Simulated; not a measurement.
CH, SMILES `[CH+]` (excited triplet) (charge 1, multiplicity 3). This triplet is an excited state, 1.21 eV above the relaxed singlet at the level composite: frozen-core CCSD(T) with HF/cc-pV5Z and the correlation energy extrapolated as X^-3 from cc-pVQZ and cc-pV5Z, plus full CI minus CCSD(T) in cc-pVDZ // B3LYP-D3(BJ)/def2-TZVP.

Method: frozen-core fic-MRCISD+Q@CASSCF(4e,5o)/cc-pVTZ // B3LYP-D3(BJ)/def2-TZVP.

Input for the program:
```yaml
crystal:
  periodic: [false, false, false]
  atoms:
    - { symbol: C, position_ang: [0.571242, -0.000003, -0.000002] }
    - { symbol: H, position_ang: [-0.571242, 0.000003, 0.000002] }
basis:
  gaussian: { orbitals: cc-pVTZ }
correlation:
  method: fic_mrcisd_q
  active_space:
    window: { electrons: 4, orbitals: 5 }
    shells:
      - { species: C, l: p, shell: 2 }
      - { species: C, l: s, shell: 2 }
      - { species: H, l: s, shell: 1 }
total_charge: 1
magnetization:
  spin_polarized: false
  initial_magnetization: 2
```

Output:

```
Functional definition: HF
493 factors; integrals over basis functions are off by at most 1.5e-7 eV
mean field evaluation 1: about -1030.5781 eV, gradient 7.7e0 eV
mean field evaluation 2: about -1030.5785 eV, gradient 7.7e0 eV
mean field evaluation 4: about -1031.2977 eV, gradient 1.1e0 eV
mean field evaluation 8: about -1031.3211 eV, gradient 3.7e-2 eV
mean field evaluation 16: about -1031.3211 eV, gradient 2.2e-2 eV
mean field -1031.32110151 eV, -37.9003514261 hartree, gradient 1.6e-6 eV, S^2 2.000000; 2 other end points of the search recorded, 0 dependent functions left out
reference -1031.32110151 eV, -37.9003514261 hartree; 4, 2 occupied and 40, 42 virtual orbitals, 493 factors
state -1032.08636463 eV, -37.9284743270 hartree
contracted CI cycle   1: correlation 0.00000000 eV, 0.0000000000 hartree, residual 1.13e1 eV
contracted CI cycle   2: correlation -1.29470355 eV, -0.0475794778 hartree, residual 2.28e0 eV
contracted CI cycle   3: correlation -1.34459744 eV, -0.0494130446 hartree, residual 4.55e-1 eV
contracted CI cycle   4: correlation -1.34676520 eV, -0.0494927083 hartree, residual 1.04e-1 eV
contracted CI cycle   5: correlation -1.34687403 eV, -0.0494967078 hartree, residual 2.33e-2 eV
contracted CI cycle   6: correlation -1.34687929 eV, -0.0494969008 hartree, residual 5.54e-3 eV
contracted CI cycle   7: correlation -1.34687958 eV, -0.0494969114 hartree, residual 1.31e-3 eV
contracted CI cycle   8: correlation -1.34687959 eV, -0.0494969120 hartree, residual 2.90e-4 eV
state -1032.08636463 eV, -37.9284743270 hartree; corrected -1033.46022690 eV, -37.9789628341 hartree
Total energy: -1033.46022690 eV, -37.9789628341 hartree
Checks for a lower state left out: starts, orbital_swaps
```
